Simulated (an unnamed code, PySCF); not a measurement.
Gas-phase reaction in SMILES: FC(F)(F)CCl → FC(F)(F)[CH]Cl + H atom (the C-H bond at the site shown breaks; other sites are not compared here)
Geometries: B3LYP-D3(BJ)/def2-TZVP minima from the unnamed code, one conformer each, not searched for the lowest.

Property: bond dissociation energy (electronic energy difference), in kJ/mol. Correlated levels leave the core frozen unless marked. UHF or UKS for open shells. Spin-orbit coupling is left out. No relativistic terms. CBS marks a two-point X^-3 extrapolation of the correlation energy; Hartree-Fock from the larger set. The bracket is a focal-point correction in the basis named.

```tsv
level	program	bond dissociation energy (kJ/mol)
HF-D3(BJ)/def2-TZVPD	PySCF + dftd3	361.4
SVWN5/def2-TZVPD	unnamed code	463.6
TPSSh/def2-TZVPD	PySCF	430.3
wB97X-V/def2-TZVPD	unnamed code	439.8
```

**Question.** Predict the RI-MP2/CBS(cc-pV(T+d)Z,cc-pV(Q+d)Z)+[CCSD(T)-MP2]/cc-pV(T+d)Z result (unnamed code).

**Answer.** 450.8 kJ/mol, so wB97X-V/def2-TZVPD differs from it by -11.0 kJ/mol.
